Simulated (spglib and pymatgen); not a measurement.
Total pair distribution g(r) of the ideal crystal, all pairs weighted alike, broadened by a Gaussian of σ = 0.08 Å:

```json
[
 {"r (Å)": "1.6", "g(r)": "0.00"},
 {"r (Å)": "1.7", "g(r)": "0.04"},
 {"r (Å)": "1.8", "g(r)": "0.38"},
 {"r (Å)": "1.9", "g(r)": "1.03"},
 {"r (Å)": "2.0", "g(r)": "0.97"},
 {"r (Å)": "2.1", "g(r)": "0.80"},
 {"r (Å)": "2.2", "g(r)": "1.17"},
 {"r (Å)": "2.3", "g(r)": "1.73"},
 {"r (Å)": "2.4", "g(r)": "1.23"},
 {"r (Å)": "2.5", "g(r)": "0.64"},
 {"r (Å)": "2.6", "g(r)": "0.78"},
 {"r (Å)": "2.7", "g(r)": "2.00"},
 {"r (Å)": "2.8", "g(r)": "2.43"},
 {"r (Å)": "2.9", "g(r)": "1.81"},
 {"r (Å)": "3.0", "g(r)": "1.13"},
 {"r (Å)": "3.1", "g(r)": "0.63"},
 {"r (Å)": "3.2", "g(r)": "0.52"},
 {"r (Å)": "3.3", "g(r)": "0.47"},
 {"r (Å)": "3.4", "g(r)": "0.61"},
 {"r (Å)": "3.5", "g(r)": "0.58"},
 {"r (Å)": "3.6", "g(r)": "0.56"},
 {"r (Å)": "3.7", "g(r)": "0.96"},
 {"r (Å)": "3.8", "g(r)": "1.11"},
 {"r (Å)": "3.9", "g(r)": "1.16"},
 {"r (Å)": "4.0", "g(r)": "1.12"},
 {"r (Å)": "4.1", "g(r)": "1.08"},
 {"r (Å)": "4.2", "g(r)": "0.68"},
 {"r (Å)": "4.3", "g(r)": "0.58"},
 {"r (Å)": "4.4", "g(r)": "0.97"},
 {"r (Å)": "4.5", "g(r)": "1.51"},
 {"r (Å)": "4.6", "g(r)": "1.72"},
 {"r (Å)": "4.7", "g(r)": "1.19"},
 {"r (Å)": "4.8", "g(r)": "0.85"},
 {"r (Å)": "4.9", "g(r)": "0.86"},
 {"r (Å)": "5.0", "g(r)": "0.90"},
 {"r (Å)": "5.1", "g(r)": "0.90"},
 {"r (Å)": "5.2", "g(r)": "0.82"},
 {"r (Å)": "5.3", "g(r)": "0.86"},
 {"r (Å)": "5.4", "g(r)": "1.20"},
 {"r (Å)": "5.5", "g(r)": "1.36"},
 {"r (Å)": "5.6", "g(r)": "0.98"},
 {"r (Å)": "5.7", "g(r)": "1.00"},
 {"r (Å)": "5.8", "g(r)": "1.22"},
 {"r (Å)": "5.9", "g(r)": "1.23"},
 {"r (Å)": "6.0", "g(r)": "1.12"}
]
```

Question: Which structure gives this pair distribution?
A) BiPbO2F, Cm (No. 8), a = 6.9245 Å, b = 4.0085 Å, c = 6.5116 Å, α = γ = 90.00°, β = 90.98°
B) Li2NbOF5, Cm (No. 8), a = 5.0409 Å, b = 8.7136 Å, c = 4.6515 Å, α = γ = 90.00°, β = 90.70°
C) NbBi2O5F, Pca2₁ (No. 29), a = 5.4748 Å, b = 16.9814 Å, c = 5.4671 Å, α = β = γ = 90.00°
D) NbSeOF7, Pnma (No. 62), a = 11.0360 Å, b = 7.8824 Å, c = 7.0047 Å, α = β = γ = 90.00°

Answer: C, NbBi2O5F, Pca2₁ (No. 29), a = 5.4748 Å, b = 16.9814 Å, c = 5.4671 Å, α = β = γ = 90.00°

Other candidates: Li2NbOF5, DFT-relaxed, Materials Project mp-755505; NbSeOF7, DFT-relaxed, Materials Project mp-17921; BiPbO2F, DFT-relaxed, Materials Project mp-1227424.

Coordinates from mp-1198057 of the Materials Project (computed, not measured). Worked out with spglib and pymatgen to 0.01 Å.
